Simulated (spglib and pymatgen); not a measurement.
Space group Cmcm (No. 63); a = 4.142 Å, b = 15.260 Å, c = 6.551 Å, α = β = γ = 90.00°

```tsv
atom	site	symmetry	x	y	z
Tb	4c	m2m	0.0000	0.1184	0.7500
Ga	4b	2/m..	0.0000	0.5000	0.0000
Ga	4c	m2m	0.0000	0.0718	0.2500
Ga	8f	m..	0.0000	0.6853	0.0515
Ni	4c	m2m	0.0000	0.2250	0.2500
```

All Ga atoms are moved by 0.15 Å along [100], the rest is kept.

Problem. What space group results, and how do the sites split?

Solution. Orthorhombic, point group mm2 (order 4, from 8), Pearson symbol oS24. (No energy is implied.) Sites in one of the equivalent settings:

Space group Ama2 (No. 40); a = 6.551 Å, b = 15.260 Å, c = 4.142 Å, α = β = γ = 90.00°

```tsv
atom	site	symmetry	x	y	z
Tb	4b	m..	0.7500	0.1184	0.0000
Ga	4a	..2	0.0000	0.0000	0.4638
Ga	4b	m..	0.2500	0.0718	0.9638
Ga	8c	1	0.0515	0.1853	0.4638
Ni	4b	m..	0.2500	0.2250	0.0000
```

Coordinates from mp-1102206 of the Materials Project (computed, not measured). Worked out with spglib and pymatgen to 0.01 Å.
